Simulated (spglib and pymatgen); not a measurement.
Space group Pnma (No. 62); a = 7.174 Å, b = 13.786 Å, c = 7.233 Å, α = 90.00°, β = 90.00°, γ = 90.00°

```tsv
atom	site	symmetry	x	y	z
Sc	8d	1	0.1207	0.6193	0.3388
Sc	8d	1	0.0321	0.1004	0.1764
Sc	4c	.m.	0.2126	0.2500	0.5029
Ge	8d	1	0.2195	0.0431	0.5324
Ge	4c	.m.	0.0796	0.2500	0.8810
Ge	4c	.m.	0.3402	0.2500	0.1414
```

How many optical modes are there at Γ, of which symmetry, and which show in IR and Raman spectra?

Point group mmm, 36 atoms in the primitive cell, 108 modes. Γ = 15Ag + 12B1g + 15B2g + 12B3g + 12Au + 15B1u + 12B2u + 15B3u. Acoustic: B1u + B2u + B3u. IR active: 14B1u + 11B2u + 14B3u. Raman active: 15Ag + 12B1g + 15B2g + 12B3g. Silent: 12Au. (Labels as in phonopy's character tables, standard setting.)

Structure: Materials Project mp-1198803, relaxed with DFT. By spglib and pymatgen, symprec 0.01 Å.
